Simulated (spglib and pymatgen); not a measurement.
# Li2Si2O5 in Ccc2

```cif
data_Li8O20Si8
_chemical_formula_sum 'Li8 Si8 O20'
_space_group_name_H-M_alt 'Ccc2'
_space_group_IT_number 37
_space_group_name_Hall 'C 2 -2c'
_cell_length_a 5.79076
_cell_length_b 14.61360
_cell_length_c 4.76948
_cell_angle_alpha 90.000
_cell_angle_beta 90.000
_cell_angle_gamma 90.000
loop_
_space_group_symop_operation_xyz
  'x, y, z'
  '-x, -y, z'
  '-x, y, z+1/2'
  'x, -y, z+1/2'
  'x+1/2, y+1/2, z'
  '-x+1/2, -y+1/2, z'
  '-x+1/2, y+1/2, z+1/2'
  'x+1/2, -y+1/2, z+1/2'
loop_
_atom_site_label
_atom_site_type_symbol
_atom_site_symmetry_multiplicity
_atom_site_Wyckoff_symbol
_atom_site_fract_x
_atom_site_fract_y
_atom_site_fract_z
_atom_site_occupancy
Li1 Li 8 d 0.15132 0.05718 0.59453 1
Si1 Si 8 d 0.34431 0.14757 0.09458 1
O1 O 8 d 0.16823 0.07090 0.99798 1
O2 O 4 c 0.25000 0.25000 0.03636 1
O3 O 8 d 0.09470 0.36261 0.43106 1
```

**Question.** What layers does a cut along (001) meet, and what is the surface unit cell?

**Answer.** Surface mesh 5.791 Å × 7.860 Å, angle 111.6°, area 42.31 Å². The stacking repeats (up to a lateral shift) every 4.769 Å. Layers (atoms within 0.1 Å grouped), per mesh:

| layer | height (Å) | atoms | gap to next (Å) |
|---|---|---|---|
| 1 | 0.00 | O2 | 0.32 |
| 2 | 0.32 | O2 | 0.18 |
| 3 | 0.50 | O | 0.28 |
| 4 | 0.78 | Li2 Si2 | 1.60 |
| 5 | 2.38 | O2 | 0.32 |
| 6 | 2.70 | O2 | 0.18 |
| 7 | 2.89 | O | 0.28 |
| 8 | 3.16 | Li2 Si2 | 1.60 |

Structure: Materials Project mp-4117, relaxed with DFT. Worked out with spglib and pymatgen to 0.01 Å.
